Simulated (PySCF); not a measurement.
Al2(mu-Cl)2(H)4 (Al2Cl2H4), SMILES [AlH2][Cl].[Cl][AlH2] (of the two monomers; the molecule is their bridged dimer), neutral, multiplicity 1. Atoms are numbered in the order given.

```xyz
8

Al     0.0000     0.0000     1.6427
Al     0.0000     0.0000    -1.6427
Cl     0.0000     1.6366     0.0000
H     -1.4169     0.0000     2.3333
H      1.4169     0.0000     2.3333
Cl     0.0000    -1.6366     0.0000
H     -1.4169     0.0000    -2.3333
H      1.4169     0.0000    -2.3333
```

Coordinates come from a PBE0-D3(BJ)/def2-SVP optimisation. The isomer is the one that the SMILES or the coordinates give; other isomers of the formula were not compared.

Calculation: PBE0/pcSseg-1 run with PySCF.

GIAO shieldings, no solvent; atoms alike by connectivity are averaged. δ = σ(ref) − σ: ³⁵Cl against HCl (σ = 945.9 ppm); ¹H against TMS (σ = 31.56 ppm), references at their B3LYP-D3(BJ)/def2-TZVP geometries, non-relativistic (without spin–orbit terms, shifts of atoms bonded to Cl or Br come out too high).

Q: Estimate the chemical shifts. (Estimate from the structure and the level; the computed values follow.)

A: 
```
nucleus           atoms  count  δ (ppm)
-------  --------------  -----  -------
³⁵Cl           Cl3, Cl6      2      9.1
¹H       H4, H5, H7, H8      4     5.02
```
